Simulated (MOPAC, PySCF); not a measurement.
C2H2Cl2, SMILES `Cl/C=C/Cl`, neutral singlet in the gas phase. 

Z-matrix (Å, degrees):
```
C
C 1 1.3221
H 1 1.0816 2 123.37
H 2 1.0816 1 123.37 3 -180.00
Cl 1 1.7139 3 114.94 2 180.00
Cl 2 1.7139 4 114.94 1 -180.00
```
Charge 0, multiplicity 1.

All levels are single points at this geometry (PBE0-D4/def2-TZVP); Pople sets use spherical d functions. Orbital energies aren't observables, and empty levels follow the basis.

PM7 in MOPAC gives gap (eV) = 10.08.

Question: Estimate the gap (eV) from each of these levels: B3LYP-D3(BJ)/def2-TZVP in PySCF; PBE-D3(BJ)/def2-TZVP in PySCF; PBE0-D4/def2-TZVP in PySCF; B3LYP/6-311+G** in PySCF; B3LYP/6-31G* in PySCF; M06-2X/6-31G* in PySCF; PBE/6-31G* in PySCF; SVWN5/6-31G* in PySCF; HF/6-31G* in PySCF; AM1 in MOPAC; PM3 in MOPAC; PM6 in MOPAC.

Answer: 
```
level                            gap (eV)
-------------------------------  --------
B3LYP-D3(BJ)/def2-TZVP in PySCF      6.26
PBE-D3(BJ)/def2-TZVP in PySCF        4.58
PBE0-D4/def2-TZVP in PySCF           6.72
B3LYP/6-311+G** in PySCF             6.27
B3LYP/6-31G* in PySCF                6.55
M06-2X/6-31G* in PySCF               9.13
PBE/6-31G* in PySCF                  4.81
SVWN5/6-31G* in PySCF                4.74
HF/6-31G* in PySCF                  13.69
AM1 in MOPAC                        10.51
PM3 in MOPAC                         9.96
PM6 in MOPAC                         9.93
```
